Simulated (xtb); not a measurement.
xtb 6.7.1, GFN2-xTB: C1COCC[N]1, charge -1, multiplicity 1, 14 atoms. The geometry is a generated start, not checked to be a minimum at this level.

```
Property                   Value
-----------------  -------------
run flags                 --grad
method                  GFN2-xTB
--acc                1 (default)
--etemp (K)        300 (default)
basis functions               32
valence electrons             36
```

```xyz
14

C      1.2931     0.5543     0.2142
C      0.9417    -0.9736     0.1440
O     -0.0945    -1.2323    -0.7829
C     -1.2610    -0.4829    -0.4935
C     -0.9146     0.9966    -0.0824
N      0.3789     1.3752    -0.4615
H      1.3799     0.7802     1.3462
H      2.2993     0.7127    -0.2022
H      1.7895    -1.5742    -0.2035
H      0.6303    -1.3535     1.1384
H     -1.8498    -0.5087    -1.4162
H     -1.8336    -1.0051     0.3047
H     -1.6542     1.6616    -0.5536
H     -1.1050     1.0499     1.0484
```

Charge -1 and multiplicity 1 are set for this test and not shown to be the ground state.

One run each on 1 thread. Values of broydamp tried: 0.02, 0.05, 0.1, 0.2, 0.4 (default), 0.6, 0.8, 1.

Question: Predict the course of the SCC iterations along this series.

Answer: Fewest SCC iterations, within one of each other: 0.2 with 11, 0.4 (default) with 10, 0.6 with 10, 0.8 with 10, 1 with 11. The count rises to 15 at 0.02. All converge to one solution.

| broydamp | SCC iterations | end |
|---|---|---|
| 0.02 | 15 | same solution |
| 0.05 | 14 | same solution |
| 0.1 | 12 | same solution |
| 0.2 | 11 | same solution |
| 0.4 (default) | 10 | same solution |
| 0.6 | 10 | same solution |
| 0.8 | 10 | same solution |
| 1 | 11 | same solution |
